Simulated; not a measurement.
The structure below was handed to an optimiser as a first guess. [Zr(OH)4]+, ligands placed rigidly round Zr1: tetrahedral.

```xyz
9

Zr     0.0676    -0.1053    -0.0006
O      0.0676    -0.1053     1.8912
H     -0.1207     0.6888     2.4119
O      1.8449    -0.1053    -0.6289
H      2.2739     0.7245    -0.8678
O     -0.8240     1.4389    -0.6310
H     -1.2321     1.3926    -1.5083
O     -0.8242    -1.6499    -0.6312
H     -1.2530    -2.2791    -0.0353
```
Charge +1, spin multiplicity 2.

Q: What does the optimisation end at, by PBE0/def2-TZVP with def2 ECPs, unrestricted?

A: After 20 energy evaluations the energy has fallen by 34.4 kcal/mol and the intended bonds are there, in a shape that is four-coordinate with largest angles of 119° and 118°. The end point (C2): minimum.

Final geometry:
Bonds (Å): Zr1–O2 2.037, Zr1–O4 2.037, Zr1–O6 1.876, Zr1–O8 1.876, O2–H3 0.969, O4–H5 0.969, O6–H7 0.959, O8–H9 0.959; angles (°): O2–Zr1–O4 68.4, O2–Zr1–O6 112.6, O2–Zr1–O8 117.5, O4–Zr1–O6 117.4, O4–Zr1–O8 112.6, O6–Zr1–O8 118.6, Zr1–O2–H3 136.1, Zr1–O4–H5 135.9, Zr1–O6–H7 170.5, Zr1–O8–H9 170.7.

At the end point <S²> = 0.77. Spin–orbit coupling is left out, which matters for heavy atoms. The multiplicity was held at 2; other spin states were not compared, and one may lie lower. Bonds are judged by distance (1.2 times the sum of covalent radii, 1.32 for bridging hydrogen, 1.5 where pieces are held stiffly; atoms across a flat four-ring of two O, N, S or halogen bridges, and doubly bridged s-block atoms, are not joined).
